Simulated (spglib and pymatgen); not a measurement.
# Ca6MnN5 in P6₃/mcm

Space group P6₃/mcm (No. 193); a = 6.2058 Å, b = 6.2058 Å, c = 12.2952 Å, α = 90.00°, β = 90.00°, γ = 120.00°

```json
[
 {"atom": "Ca", "site": "12k", "symmetry": "..m", "x": "0.3947", "y": "0.3947", "z": "0.1189"},
 {"atom": "Mn", "site": "2a", "symmetry": "-62m", "x": "0.0000", "y": "0.0000", "z": "0.2500"},
 {"atom": "N", "site": "6g", "symmetry": "m2m", "x": "0.2860", "y": "0.2860", "z": "0.7500"},
 {"atom": "N", "site": "4d", "symmetry": "3.2", "x": "0.3333", "y": "0.6667", "z": "0.0000"}
]
```

The cell is strained by -2 % along [010]; perpendicular directions and fractional coordinates are kept.

### Question
Which space group has the crystal after this change?

### Answer
Orthorhombic, point group mmm (order 8, from 24), Pearson symbol oS48. (No energy is implied.) Sites in one of the equivalent settings:

Space group Cmcm (No. 63); a = 10.749 Å, b = 6.082 Å, c = 12.295 Å, α = β = γ = 90.00°

```csv
atom,site,symmetry,x,y,z
Ca,16h,1,0.3027,0.3027,0.1189
Ca,8f,m..,0.0000,0.3947,0.1189
Mn,4c,m2m,0.0000,0.0000,0.2500
N,4c,m2m,0.0000,0.7140,0.2500
N,8g,..m,0.1430,0.1430,0.2500
N,8e,2..,0.3333,0.0000,0.0000
```

Coordinates from mp-17577 of the Materials Project (computed, not measured). Worked out with spglib and pymatgen to 0.01 Å.
